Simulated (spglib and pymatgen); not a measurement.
# SmSbIr: a form to analyse

This cell was written in a non-standard basis with a shifted origin.

```xyz
12
Lattice="-7.3259 4.5487 -7.9200 7.3259 0.0000 7.9200 0.0000 0.0000 -7.9200" Properties=species:S:1:pos:R:3 pbc="T T T"
Ir     0.3431     3.1395    -1.6759
Ir    -3.3199     3.1395    -4.2184
Ir     1.0222     0.8652    -5.6359
Ir     4.6852     0.8652    -0.2584
Sb    -2.4441     3.1395    -9.5824
Sb     0.1464     0.8652    -0.2718
Sb     1.2189     3.1395    -4.2318
Sb     3.8093     0.8652     2.2976
Sm    -1.2543     3.1395    -6.4520
Sm     2.6195     0.8652    -2.4920
Sm    -4.9172     3.1395    -7.3623
Sm    -1.0434     0.8652    -3.4023
```

Reduce this cell to its standard setting and name the space group.

Orthorhombic, point group mmm, Pearson symbol oP12; the primitive cell holds 12 atoms. Sites, in one of the equivalent choices of origin:

Space group Pnma (No. 62); a = 7.3259 Å, b = 4.5487 Å, c = 7.9200 Å, α = 90.00°, β = 90.00°, γ = 90.00°

| atom | site | symmetry | x | y | z |
|---|---|---|---|---|---|
| Sm | 4c | .m. | 0.0144 | 0.2500 | 0.8075 |
| Sb | 4c | .m. | 0.1768 | 0.2500 | 0.4122 |
| Ir | 4c | .m. | 0.2963 | 0.2500 | 0.0895 |

Coordinates from mp-11160 of the Materials Project (computed, not measured). Worked out with spglib and pymatgen to 0.01 Å.
